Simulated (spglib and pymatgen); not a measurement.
Simulated powder pattern, Cu Kα1, λ = 1.54056 Å (kinematic, ideal powder, no thermal factors, no anomalous dispersion; the 14 strongest lines at most, above 1 %, up to 2θ = 90°):

| 2θ (°) | I/Imax (%) |
|---|---|
| 30.10 | 11 |
| 33.09 | 42 |
| 33.42 | 69 |
| 33.55 | 14 |
| 35.14 | 53 |
| 36.64 | 22 |
| 37.00 | 100 |
| 37.25 | 19 |
| 43.06 | 24 |
| 43.20 | 24 |
| 43.83 | 20 |
| 45.08 | 44 |
| 64.10 | 14 |
| 64.69 | 12 |

Pick the candidate that matches the pattern.
(A) Pr3(GeRh)2, Pbcm (No. 57), a = 5.7262 Å, b = 8.1172 Å, c = 13.5417 Å, α = β = γ = 90.00°
(B) Zn5(BRh2)4, Cmmm (No. 65), a = 8.5188 Å, b = 17.1574 Å, c = 2.8684 Å, α = β = γ = 90.00°
(C) Zn5B3Rh7, Pmma (No. 51), a = 11.0162 Å, b = 2.8374 Å, c = 11.6948 Å, α = β = γ = 90.00°
(D) PrZnRh, Pnma (No. 62), a = 7.3133 Å, b = 4.0189 Å, c = 16.5112 Å, α = β = γ = 90.00°

D, PrZnRh, Pnma (No. 62), a = 7.3133 Å, b = 4.0189 Å, c = 16.5112 Å, α = β = γ = 90.00°

Other candidates: Pr3(GeRh)2, DFT-relaxed, Materials Project mp-1209485; Zn5B3Rh7, DFT-relaxed, Materials Project mp-510697; Zn5(BRh2)4, DFT-relaxed, Materials Project mp-569759.

Coordinates from mp-607715 of the Materials Project (computed, not measured). (spglib and pymatgen; tolerance 0.01 Å.)
